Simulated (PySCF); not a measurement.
Gas-phase reaction: H2SiNH + 2 F2 → SiF4.NH3

Method: PySCF energies plus ideal-gas RRHO corrections (1 bar). † marks an energy on the PBE0/def2-TZVP geometry and frequencies; other levels use their own. MP2 freezes the core. 6-31G* has spherical d functions here. All species are closed-shell singlets. Adducts (SiF4.NH3) have no counterpoise correction, and HF, PBE, BLYP, B3LYP and PBE0 lack dispersion. H2SiNH, SiF4.NH3: computed as isolated molecules; such fragments, hydroxides, amides, oligomers or adducts are transient or little studied in the gas. MP2 isn't extrapolated to the basis-set limit.

r2SCAN/def2-TZVP† gives ΔH°(298 K) = -1827 kJ.

What do HF/6-31G*, BLYP/def2-TZVP†, MP2/def2-TZVPP† give?

HF/6-31G*: -1909 kJ; BLYP/def2-TZVP†: -1686 kJ; MP2/def2-TZVPP†: -1899 kJ. For scale, ΔH°(298 K) is -1827 kJ at this level, -1834 kJ at ωB97M-V/def2-TZVP†, and runs from -1940 to -1362 kJ over the 19 levels computed.
